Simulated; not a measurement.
Planning a run of the program on BN (P6_3/mmc). The input:

```yaml
crystal:
  lattice:
    - [2.50399, 0.0, 0.0]
    - [-1.251995, 2.1685189508, 0.0]
    - [0.0, 0.0, 6.6612]
  atoms:
    - { symbol: B, position: [0.3333333333, 0.6666666667, 0.25] }
    - { symbol: B, position: [0.6666666667, 0.3333333333, 0.75] }
    - { symbol: "N", position: [0.3333333333, 0.6666666667, 0.75] }
    - { symbol: "N", position: [0.6666666667, 0.3333333333, 0.25] }
kpoints:
  mp_grid: { grid: [9, 9, 2] }
hamiltonian:
  xc: pbe
scf:
  occupations: { method: fixed }
gw:
  n_empty_bands: 58
  ecut_chi: 150
  qp_bands: [v1, c1]
  qp_kpoints: []
  bse:
    transition_bands: [v6, c5]
    qp_source: scissors
    spin: singlet
    broadening: 0.15
    e_max: 15
    de: 0.1
    n_excitons: 12
    scissors: 1.669
```

```sh
dft run input.yaml --threads 3 --pin off --max-ram 92160MiB --backend cuda --events-out ev --progress --plain --runs-dir out --devices 1 --max-vram 13GiB  # rebuilt from the run's record
```

Question: How long will it take on 1 × NVIDIA H100 80GB HBM3 (shared by 6 runs) with 3 threads of AMD EPYC 7R13 (Zen 3), shared host, and how much memory?

It took 20 s; on shared hardware allow 10 s to 41 s. Peak host memory was 1.1 GiB. The sizes that set the cost: 713 plane waves a state, 24 irreducible k points, 66 bands summed, 151 plane waves in the screening, 5352 rows in the electron-hole matrix and 6 SCF cycles.

The kernel grows as the square of the matrix size, and full diagonalisation as its cube.

[Paths, hosts, dates, memory and timing lines, banners, echoed tables and standing remarks are left out of the program output.]

[Logs are printed without paths, hosts, clocks, repeated set-up lines and the standing remarks that a program may print on its own settings, such as how far it seeks lower states.]

[Runs of the session that timed out or met a known fault of the program may be left out.]

[Cells called generated may have been cut or substituted from an entry of the Crystallography Open Database or the Materials Project.]

[Hosts, paths, dates, database ids (printed as entryN), source tags and the programs' standing remarks are cut or masked in the printed files.]
